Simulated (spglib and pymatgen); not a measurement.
Space group P6₃/mcm (No. 193); a = b = 8.6375 Å, c = 5.8480 Å, α = β = 90.00°, γ = 120.00°

| atom | site | symmetry | x | y | z |
|---|---|---|---|---|---|
| Zr | 6g | m2m | 0.2597 | 0.2597 | 0.7500 |
| Zr | 4d | 3.2 | 0.3333 | 0.6667 | 0.0000 |
| Si | 2b | -3.m | 0.0000 | 0.0000 | 0.0000 |
| Sb | 6g | m2m | 0.3951 | 0.3951 | 0.2500 |

### Question
Generate every atomic position in the conventional cell.

### Answer
18 atoms, in fractional coordinates:

| atom | x | y | z |
|---|---|---|---|
| Zr | 0.0000 | 0.2597 | 0.2500 |
| Zr | 0.0000 | 0.7403 | 0.7500 |
| Zr | 0.2597 | 0.0000 | 0.2500 |
| Zr | 0.2597 | 0.2597 | 0.7500 |
| Zr | 0.7403 | 0.0000 | 0.7500 |
| Zr | 0.7403 | 0.7403 | 0.2500 |
| Zr | 0.3333 | 0.6667 | 0.0000 |
| Zr | 0.3333 | 0.6667 | 0.5000 |
| Zr | 0.6667 | 0.3333 | 0.0000 |
| Zr | 0.6667 | 0.3333 | 0.5000 |
| Si | 0.0000 | 0.0000 | 0.0000 |
| Si | 0.0000 | 0.0000 | 0.5000 |
| Sb | 0.0000 | 0.3951 | 0.7500 |
| Sb | 0.0000 | 0.6049 | 0.2500 |
| Sb | 0.3951 | 0.0000 | 0.7500 |
| Sb | 0.3951 | 0.3951 | 0.2500 |
| Sb | 0.6049 | 0.0000 | 0.2500 |
| Sb | 0.6049 | 0.6049 | 0.7500 |

The structure is the DFT-relaxed one (GGA, GGA+U or r2SCAN) of Materials Project entry mp-542816. (spglib and pymatgen; tolerance 0.01 Å.)
